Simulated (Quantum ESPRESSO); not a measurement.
Convergence study of the SCF threshold for TlBr (P4mm, 2 atoms in the cell)

```yaml
crystal:
  lattice:
    - [4.00197, 0.00000, 0.00000]
    - [0.00000, 4.00197, 0.00000]
    - [0.00000, 0.00000, 4.00197]
  atoms:
    - { symbol: Tl, position: [0.00000, 0.00000, 0.01249] }
    - { symbol: Br, position: [0.50000, 0.50000, 0.50000] }
```

Method: PBEsol, SSSP 1.1.2 efficiency (PBE) pseudopotentials (plane waves; Quantum ESPRESSO).

Base settings: ecutwfc = 40 Ry; ecutrho = 320 Ry; occupations = smearing; smearing = fermi-dirac; degauss = 0.000734986 Ry; input_dft = pbesol; potentials = {Tl: Tl_pbe_v1.2.uspp.F.UPF, Br: br_pbe_v1.4.uspp.F.UPF}; K_POINTS = automatic 3 3 3 0 0 0; conv_thr = 1e-11 Ry.

The mesh stays at the base's, so the ladder's end is converged at best in this setting alone.

Only quantities that move along the ladder and can be compared are tabulated; the gap is left out on so coarse a mesh.

The count of work is k-points × plane waves × bands × iterations; it is no time. 

The starting cell has typed, rounded lattice constants, without a prior relaxation at this level. Its lattice was rescaled by up to half a per cent. One atom was moved a little off its site on purpose.

| conv_thr | free energy less the last step's (meV/atom) | pressure (GPa) | largest difference of a force vector from the last step's (eV/Å) | count of work / last |
|---|---|---|---|---|
| 0.0073 Ry | 0.80 | -0.34 | 0.013 | 0.27 |
| 0.00073 Ry | 0.80 | -0.34 | 0.013 | 0.27 |
| 7.3e-05 Ry | 0.06 | -4.80 | 0.004 | 0.36 |
| 7.3e-06 Ry | 0.00 | -2.38 | 0.003 | 0.45 |
| 7.3e-07 Ry | 0.00 | -2.38 | 0.003 | 0.45 |
| 7.3e-08 Ry | 0.00 | -2.19 | 0.002 | 0.55 |
| 7.3e-09 Ry | 0.00 | -2.37 | 0.001 | 0.64 |
| 7.3e-10 Ry | 0.00 | -2.36 | 0.000 | 0.73 |
| 1e-11 Ry | 0.00 | -2.34 | 0.000 | 0.82 |
| 7.3e-12 Ry | 0.00 | -2.34 | 0.000 | 0.82 |
| 7.3e-14 Ry | 0.00 | -2.34 | 0.000 | 1.0 |

Coarsest conv_thr that holds the free energy within 0.5 meV/atom of the last step, with all finer ones: 7.3e-05 Ry, at 0.36 of the last step's count of work; the step before is off by 0.80 meV/atom.

Coarsest conv_thr that holds the forces within 0.005 eV/Å of the last step, with all finer ones: 7.3e-05 Ry, at 0.36 of the last step's count of work; the step before is off by 0.013 eV/Å.

Coarsest conv_thr that holds the pressure within 1 GPa of the last step, with all finer ones: 7.3e-06 Ry; the step before is off by 2.5 GPa.

Two neighbours can agree and both be off: 0.0073 Ry and 0.00073 Ry differ by 0.00 GPa in the pressure, yet lie about 2.0 GPa from the last step.
